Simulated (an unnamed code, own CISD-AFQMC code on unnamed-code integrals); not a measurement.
H3NSSi, SMILES `N[Si]S` (excited triplet) (charge 0, multiplicity 3). This triplet is an excited state, 2.24 eV above the relaxed singlet at the level frozen-core CCSD(T)/cc-pVTZ // PBE0-D3(BJ)/def2-TZVP (unnamed code).

Cartesian coordinates (Å):
```xyz
6

N     -1.2380    -0.0405    -0.1035
Si     0.1772     0.1073     0.8512
S      2.0602     0.7047     0.0411
H     -1.9393     0.6825    -0.1327
H     -1.5987    -0.9381    -0.3851
H      2.5385    -0.5159    -0.2710
```
Charge 0, spin multiplicity 3.

Frozen-core correlation energies in cc-pVDZ at a geometry from PBE0-D3(BJ)/def2-TZVP, on an HF energy of -742.63884 Ha (<S^2> = 2.01). Wave-function levels are from the unnamed code, the walk from an own CISD-AFQMC code on the unnamed code integrals (time step 0.005/Ha, trial state from CCSD amplitudes, largest double 0.03).

```
level    correlation energy (mHa)
-------  ------------------------
MP2                        -367.0
CCSD                       -403.1
CCSD(T)                    -414.7
```

Problem. What correlation energy does phaseless AFQMC give, and where does it lie among these levels?

Solution. -416.6 ± 0.4 mHa (one standard error). AFQMC minus each level: MP2 -49.6 mHa, CCSD -13.5 mHa, CCSD(T) -1.9 mHa.
